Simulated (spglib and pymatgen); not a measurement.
An unreduced description of a crystal follows.

```
CELL_PARAMETERS angstrom
     -4.68356    -4.68356     0.00000
      0.00000     4.68356    -4.68356
      9.36713     0.00000     0.00000
ATOMIC_POSITIONS crystal
  Co 0.20684 0.98382 0.20273
  Co 0.70924 0.73502 0.32953
  Co 0.21164 0.48622 0.70513
  Co 0.70924 0.48622 0.70513
  Co 0.70924 0.98382 0.70513
  Ni 0.70924 0.23502 0.07953
  S  0.70924 0.00652 0.46528
  S  0.70924 0.46352 0.46528
  S  0.70924 0.96498 0.94451
  S  0.24932 0.50506 0.48459
  S  0.25224 0.00652 0.46528
  S  0.16916 0.96498 0.94451
  S  0.70924 0.50506 0.94451
  S  0.16624 0.46352 0.92228
```

**Question.** Reduce this cell to its standard setting and name the space group.

**Answer.** Cubic, point group -43m, Pearson symbol cF56; the primitive cell holds 14 atoms. Sites, in one of the equivalent choices of origin:

Space group F-43m (No. 216); a = 9.367 Å, b = 9.367 Å, c = 9.367 Å, α = 90.00°, β = 90.00°, γ = 90.00°

```csv
atom,site,symmetry,x,y,z
Co,16e,.3m,0.6256,0.6256,0.6256
Co,4c,-43m,0.2500,0.2500,0.2500
Ni,4a,-43m,0.0000,0.0000,0.0000
S,16e,.3m,0.8650,0.8650,0.8650
S,16e,.3m,0.3858,0.3858,0.3858
```

The structure is the DFT-relaxed one (GGA, GGA+U or r2SCAN) of Materials Project entry mp-1226019. Worked out with spglib and pymatgen to 0.01 Å.
